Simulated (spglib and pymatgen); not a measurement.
Simulated powder pattern, Cu Kα, λ = 1.54184 Å (kinematic, ideal powder, no thermal factors, no anomalous dispersion; the 14 strongest lines at most, above 1 %, up to 2θ = 90°):

| 2θ (°) | I/Imax (%) |
|---|---|
| 17.33 | 88 |
| 24.60 | 100 |
| 30.25 | 45 |
| 35.07 | 23 |
| 39.37 | 73 |
| 43.31 | 62 |
| 50.44 | 13 |
| 53.74 | 23 |
| 56.90 | 26 |
| 59.96 | 16 |
| 65.80 | 17 |
| 68.63 | 28 |
| 76.80 | 20 |
| 79.46 | 12 |

**Question.** Which structure gives this pattern?
A. Gd2Zn17, R-3m, hexagonal axes (No. 166), a = b = 8.8935 Å, c = 12.9872 Å, α = β = 90.00°, γ = 120.00°
B. Hf2Be17, R-3m, hexagonal axes (No. 166), a = b = 7.4742 Å, c = 10.8951 Å, α = β = 90.00°, γ = 120.00°
C. Ta2Be17, R-3m, hexagonal axes (No. 166), a = b = 7.3549 Å, c = 10.7015 Å, α = β = 90.00°, γ = 120.00°
D. GdBe13, Fm-3c (No. 226), a = b = c = 10.2340 Å, α = β = γ = 90.00°

**Answer.** D, GdBe13, Fm-3c (No. 226), a = b = c = 10.2340 Å, α = β = γ = 90.00°

Other candidates: Ta2Be17, DFT-relaxed, Materials Project mp-1189402; Gd2Zn17, DFT-relaxed, Materials Project mp-542437; Hf2Be17, DFT-relaxed, Materials Project mp-1105643.

Coordinates from mp-1194291 of the Materials Project (computed, not measured). Worked out with spglib and pymatgen to 0.01 Å.
